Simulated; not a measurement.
Input and output of a self-consistent single point for VGe (Fm-3m, 2 atoms in the cell) (unnamed code).

Method: LDA (PW92), default PAW files made with PBE (plane waves; the unnamed code).

```yaml
crystal:
  lattice:
    - [0.00000, 2.67987, 2.67987]
    - [2.67987, 0.00000, 2.67987]
    - [2.67987, 2.67987, 0.00000]
  atoms:
    - { symbol: Ge, position: [0.00000, 0.00000, 0.00000] }
    - { symbol: V, position: [0.50000, 0.50000, 0.50000], spin: 2.0 }
```
(The spins are starting values, not results.)

Reference input (self-consistent single point, DFT, LDA (PW92), plane waves, default PAW files made with PBE): kpoints.mp_grid.grid = 6 6 6; hamiltonian.xc = lda; hamiltonian.pseudopotentials = {kind: paw} (the program's default PAW files); magnetization.spin_polarized = true; scf.occupations.method = fermi_dirac; scf.occupations.width = 0.1 eV. This run's input differs from it in these lines:

Input for the unnamed code:
```diff
@@ -9,3 +9,3 @@
 kpoints:
-  mp_grid: { grid: [6, 6, 6] }
+  mp_grid: { grid: [17, 17, 17] }
 hamiltonian:
```

The program printed (abridged):

```
SCF iter   1: F=—  HF=-7075.902828 eV  |F-HF|=—  |Δ(HF+E_count)|=         —  Δρ=8.27e-2 (↑8.27e-2 ↓3.79e-2)  dr2=1.29e0  dr2_m=1.20e0  M=0.611 μB ∫|m|=0.685 μB  β_m=0.30  ethr=3.10e-3  ⟨swp⟩=3.6  Hψ=24366  notcnv=0
Mixer restart at iter 1: flushing history
all-band conjugate gradients solve this SCF's bands
preconditioner: auto → Kerker (q_TF=auto, 2.572 Å⁻¹)
spin=Collinear: Kerker preconditioning applied to the charge; magnetization (m = ρ↑ − ρ↓) channel mixes plain (no charge-response kernel on spin).
   [... lines left out ...]
SCF iter  12: F=—  HF=-7075.352975 eV  |F-HF|=—  |Δ(HF+E_count)|=   2.90e-9  Δρ=7.53e-6 (↑7.53e-6 ↓3.84e-6)  dr2=6.41e-9  dr2_m=1.11e-8  M=0.897 μB ∫|m|=1.038 μB  β_m=0.86  ethr=7.47e-10  ⟨swp⟩=2.3  Hψ=10763  notcnv=0
SCF iter  13: F=-7075.352975 eV  HF=-7075.352975 eV  |F-HF|=1.30e-8  |Δ(HF+E_count)|=  2.17e-10  Δρ=3.82e-6 (↑3.82e-6 ↓1.45e-6)  dr2=1.45e-8  dr2_m=5.63e-10  M=0.897 μB ∫|m|=1.038 μB  ethr=2.37e-11  ⟨swp⟩=1.5  Hψ=16560  notcnv=0
SCF 1 converged in 13 iterations: F = -7075.352975 eV  dr2 = 1.45e-8
Magnetization: 0.8968 μB (13.9484 up, 13.0516 down)
Absolute magnetization: 1.0376 μB (∫|ρ↑−ρ↓|, with the PAW one-centre terms)
Spin contamination: 0.0194 ħ² per cell (⟨S²⟩ above its minimum at these occupations)
Per-site moments (μB) at R_I (Å): [(-0.05588503322660952, 1.1054459625), (0.8824018892447709, 1.1054459625)]
Free energy (F): -7075.352975 eV
Internal energy: -7075.252777 eV  (E = F + TS)
E sigma→0 (E₀):  -7075.302876 eV
Entropy (-TS):   -0.100198 eV (-50.099 meV/atom)
Fermi energy:    10.380211 eV
--- Forces (eV/Å), atoms counted from 1 ---
  atom   1  Ge     0.00000000     0.00000000     0.00000000
  atom   2  V      0.00000000    -0.00000000    -0.00000000
--- Stress (GPa, compression-positive) ---
      -21.347755      -0.000000       0.000000
        0.000000     -21.347755      -0.000000
        0.000000       0.000000     -21.347755
  P = ⅓ Tr σ = -21.3478 GPa (-213.478 kbar)
  The stress holds the Pulay correction. Without it, at fixed plane waves, as pw.x and ABINIT print it: P = -21.3879 GPa
```

The run converged in 13 iterations. Against the reference run the free energy goes down by 2.1 meV/atom, the pressure hardly changes (-21.36 to -21.35 GPa) and the size of the net moment stays at 0.45 μB/atom.

The starting cell was generated: these elements placed on a structure prototype, without a prior relaxation; it need not be a known phase or ordering of this composition. With one magnetic atom in the cell only a parallel order is possible. With a pressure of about -21 GPa the cell is away from its equilibrium volume at this level. The unnamed code's pressure includes its estimate of the finite-basis (Pulay) stress.
